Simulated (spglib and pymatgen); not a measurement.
The cell below is in an arbitrary setting: basis, origin, orientation and order of atoms are not standard.

```yaml
crystal:
  lattice:
    - [2.11550, 1.22138, -15.14080]
    - [0.00000, 2.44276, -7.57040]
    - [2.11550, 1.22138, 7.57040]
  atoms:
    - { symbol: Eu, position: [0.62733, 0.44858, 0.80930] }
    - { symbol: Rb, position: [0.12733, 0.44858, 0.30930] }
    - { symbol: S, position: [0.35873, 0.44858, 0.07790] }
    - { symbol: S, position: [0.89593, 0.44858, 0.54070] }
```

**Question.** Reduce this cell to its standard setting and name the space group.

**Answer.** Trigonal, point group -3m, Pearson symbol hR4; the primitive cell holds 4 atoms. Sites, in one of the equivalent choices of origin:

Space group R-3m, hexagonal axes (No. 166); a = 4.2310 Å, b = 4.2310 Å, c = 22.7112 Å, α = 90.00°, β = 90.00°, γ = 120.00°

```tsv
atom	site	symmetry	x	y	z
Rb	3a	-3m	0.0000	0.0000	0.0000
Eu	3b	-3m	0.0000	0.0000	0.5000
S	6c	3m	0.0000	0.0000	0.2314
```

The structure is the DFT-relaxed one (GGA, GGA+U or r2SCAN) of Materials Project entry mp-20584. Analysis: spglib and pymatgen, 0.01 Å.
